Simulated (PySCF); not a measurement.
Gas-phase reaction: C₄H₈ (isobutene) + 2 H = C₄H₁₀ (isobutane)

Computed with PySCF and rigid-rotor harmonic-oscillator thermochemistry at 1 bar. 'Table' is the NASA 1993 thermochemical table (part measured, part estimated). † marks an energy on the PBE0/def2-TZVP geometry and frequencies; other levels use their own. MP2 freezes the core. 6-31G* has spherical d functions here. Open shells (unrestricted): H (multiplicity 2); the rest are closed-shell singlets. B3LYP is the form with VWN-RPA correlation. MP2 isn't extrapolated to the basis-set limit; its ΔH°(298 K) is -523.4 kJ in def2-SVP and -534.5 kJ in def2-TZVPP. The harmonic model lacks anharmonicity and excited electronic states, which grow with temperature; levels with a mode under 35 cm⁻¹ are left out. Internal rotation in C₄H₈ (isobutene), C₄H₁₀ (isobutane) is treated as a harmonic vibration of one conformer, which makes the entropy rough.

log10 K (1 bar standard state):

```
T (K)  table  B3LYP/6-31G*  HF/6-31G*  HF/def2-TZVP†  M06-2X/def2-TZVP†  MP2/def2-SVP†
-----  -----  ------------  ---------  -------------  -----------------  -------------
600     36.1          36.3       26.9           26.1               35.5           33.4
800     23.8          23.9       16.9           16.3               23.4           21.8
1000    16.4          16.5       10.8           10.4               16.1           14.8
1800     3.2           3.2        0.0           -0.2                3.0            2.2
2500    -1.4          -1.5       -3.8           -3.9               -1.6           -2.2
```
Ten kJ in ΔG° is worth 0.87 decades in K at 600 K and 0.21 at 2500 K.
